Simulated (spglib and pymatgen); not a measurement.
Space group Fm-3m (No. 225); a = b = c = 9.1828 Å, α = β = γ = 90.00°

| atom | site | symmetry | x | y | z |
|---|---|---|---|---|---|
| K | 4b | m-3m | 0.5000 | 0.5000 | 0.5000 |
| Cs | 8c | -43m | 0.2500 | 0.2500 | 0.2500 |
| Cr | 4a | m-3m | 0.0000 | 0.0000 | 0.0000 |
| F | 24e | 4m.m | 0.0000 | 0.0000 | 0.2138 |

**Question.** What layers does a cut along (001) meet, and what is the surface unit cell?

**Answer.** Surface mesh 6.493 Å × 6.493 Å, angle 90.0°, area 42.16 Å². The stacking repeats (up to a lateral shift) every 4.591 Å. Layers (atoms within 0.1 Å grouped), per mesh:

| layer | height (Å) | atoms | formal charge | gap to next (Å) |
|---|---|---|---|---|
| 1 | 0.00 | Cr F4 K | 0 | 1.96 |
| 2 | 1.96 | F | -1 | 0.33 |
| 3 | 2.30 | Cs2 | +2 | 0.33 |
| 4 | 2.63 | F | -1 | 1.96 |

With formal charges Cs +1, K +1, Cr +3, F -1: the layers are charged, but a repeat unit that starts at layer 1 has no dipole, Tasker type II (non-polar for that cut).

The structure is the DFT-relaxed one (GGA, GGA+U or r2SCAN) of Materials Project entry mp-560956. Worked out with spglib and pymatgen to 0.01 Å.
